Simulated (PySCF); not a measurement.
Gas-phase reaction: CH₃SiH + H₃SiCCH + 3 CH₄ ⇌ 2 (CH₃)₃SiH

Method: PySCF energies (xtb for GFN2) plus ideal-gas RRHO corrections (1 bar). † marks an energy on the PBE0/def2-TZVP geometry and frequencies; other levels use their own. CCSD(T) freezes the core. All species are closed-shell singlets. B3LYP is the form with VWN-RPA correlation. CH₃SiH: computed as isolated molecules; such fragments, hydroxides, amides, oligomers or adducts are transient or little studied in the gas. CCSD(T) isn't extrapolated to the basis-set limit. The harmonic model lacks anharmonicity and excited electronic states, which grow with temperature; levels with a mode under 35 cm⁻¹ are left out. Internal rotation in CH₃SiH, (CH₃)₃SiH is treated as a harmonic vibration of one conformer, which makes the entropy rough.

ΔH° and ΔS° at 298 K: B3LYP/def2-TZVP† -469 kJ, -425 J/K; BLYP/def2-TZVP† -422 kJ, -425 J/K; CCSD(T)/def2-SVP† -479 kJ, -425 J/K; GFN2-xTB -330 kJ, -406 J/K; M06-2X/def2-TZVP† -528 kJ, -425 J/K.

Question: With the heat capacities included, give log10 K (1 bar) at 600, 1200, 1400, 1800, 2500 K from B3LYP/def2-TZVP†, BLYP/def2-TZVP†, CCSD(T)/def2-SVP†, GFN2-xTB, M06-2X/def2-TZVP†.

Answer: 
| T (K) | B3LYP/def2-TZVP† | BLYP/def2-TZVP† | CCSD(T)/def2-SVP† | GFN2-xTB | M06-2X/def2-TZVP† |
|---|---|---|---|---|---|
| 600 | 18.8 | 14.7 | 19.6 | 7.6 | 23.9 |
| 1200 | -0.9 | -3.0 | -0.5 | -6.1 | 1.6 |
| 1400 | -3.6 | -5.4 | -3.3 | -7.9 | -1.4 |
| 1800 | -7.1 | -8.5 | -6.8 | -10.3 | -5.4 |
| 2500 | -10.3 | -11.3 | -10.1 | -12.4 | -9.1 |
